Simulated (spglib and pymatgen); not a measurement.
# Cs₂LiVO₄ in Cmc2₁

Space group Cmc2₁ (No. 36); a = 6.1320 Å, b = 12.5336 Å, c = 8.3338 Å, α = β = γ = 90.00°

```csv
atom,site,symmetry,x,y,z
Cs,4a,m..,0.0000,0.6069,0.4575
Cs,4a,m..,0.0000,0.0722,0.0882
Li,4a,m..,0.0000,0.2042,0.6767
V,4a,m..,0.0000,0.2999,0.3955
O,8b,1,0.2349,0.3359,0.2896
O,4a,m..,0.0000,0.6395,0.0844
O,4a,m..,0.0000,0.1630,0.4395
```

How many optical modes are there at Γ, of which symmetry, and which show in IR and Raman spectra?

Point group mm2, 16 atoms in the primitive cell, 48 modes. Γ = 15A1 + 9A2 + 9B1 + 15B2. Acoustic: A1 + B1 + B2. IR active: 14A1 + 8B1 + 14B2. Raman active: 14A1 + 9A2 + 8B1 + 14B2. Silent: none. (Labels as in phonopy's character tables, standard setting.)

Which tensor components does the point group allow?


```
Quantity                                                                               Result
------------------------  -------------------------------------------------------------------
Point group                                                                               mm2
Centre of inversion                                                                        no
Chiral (Sohncke) group                                                                     no
Spontaneous polarisation                                                allowed, components z
Dielectric tensor                                       3 independent; non-zero ε11, ε22, ε33
Piezoelectric tensor                          5 independent; non-zero d15, d24, d31, d32, d33
Elastic tensor            9 independent; non-zero C11, C12, C13, C22, C23, C33, C44, C55, C66
```

(Cartesian frame: a along x, b in the xy plane; Voigt indices.)

Structure: Materials Project mp-541190, relaxed with DFT. (spglib and pymatgen; tolerance 0.01 Å.)
